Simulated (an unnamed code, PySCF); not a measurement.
Wanted: the gas-phase enthalpy of formation of C=C(Cl)Cl at 298 K. Reaction (SMILES): C=C(Cl)Cl + 2 C (CH4) -> C=C (C2H4) [ethene] + 2 CCl (CH3Cl); bond separation energy.

Each molecule is optimised on its own at B3LYP-D3(BJ)/def2-TZVP (unnamed code). Correlated levels leave the core frozen unless marked. UHF or UKS for open shells. Spin-orbit coupling is left out. No relativistic terms. CBS marks a two-point X^-3 extrapolation of the correlation energy; Hartree-Fock from the larger set. Unstable Hartree-Fock reference: C=C(Cl)Cl. Thermal terms are rigid-rotor harmonic-oscillator values from B3LYP-D3(BJ) frequencies (PySCF) at 298.15 K and 1 atm. 1 Eh = 627.5095 kcal/mol. PBE is always shown; the other two functionals were drawn at random. The atomisation route leaves out scalar relativity and anharmonic zero-point terms, the atoms' spin-orbit terms, and in the frozen-core level the core correlation. Atomic data: G2/97 table in ASE.

Tabulated enthalpies of formation of the partners: C (CH4) -17.8 kcal/mol, ATcT 1.112; C=C (C2H4) 12.6 kcal/mol, ATcT 1.112; CCl (CH3Cl) -19.7 kcal/mol, ATcT 1.112. G2/97 and CRC values are older and not checked against later work.

```
level                                          computed ΔH of the reaction (kcal/mol)  ΔHf by atomisation and measured atoms (kcal/mol)
---------------------------------------------  --------------------------------------  ------------------------------------------------
PBE/def2-TZVPD (unnamed code)                                                           9.9                                             -19.8
r2SCAN-D4/def2-TZVPD (unnamed code + dftd4)                                            10.6                                              -4.7
wB97X-V/def2-TZVPD (unnamed code)                                                       7.1                                               0.6
CCSD(T)/CBS(cc-pV(T+d)Z,cc-pV(Q+d)Z) (unnamed code)                                     7.4                                               1.0
```

### Question
Derive ΔHf from the reaction at each level, and compare how far the levels part by the two routes.

### Answer

The partners sum to 8.8 kcal/mol (products minus other reactants), so ΔHf = (8.8 - ΔH):
- PBE/def2-TZVPD: -1.1; errors -1.8 by the reaction, -20.5 by atomisation
- r2SCAN-D4/def2-TZVPD: -1.8; errors -2.5 by the reaction, -5.4 by atomisation
- wB97X-V/def2-TZVPD: 1.7; errors +1.0 by the reaction, -0.1 by atomisation
- CCSD(T)/CBS(cc-pV(T+d)Z,cc-pV(Q+d)Z): 1.4; errors +0.7 by the reaction, +0.3 by atomisation
All levels span 3.5 kcal/mol by the reaction and 20.8 by atomisation; without PBE they span 3.5 and 5.7. The errors are against the measured 0.7 kcal/mol (CRC Handbook).
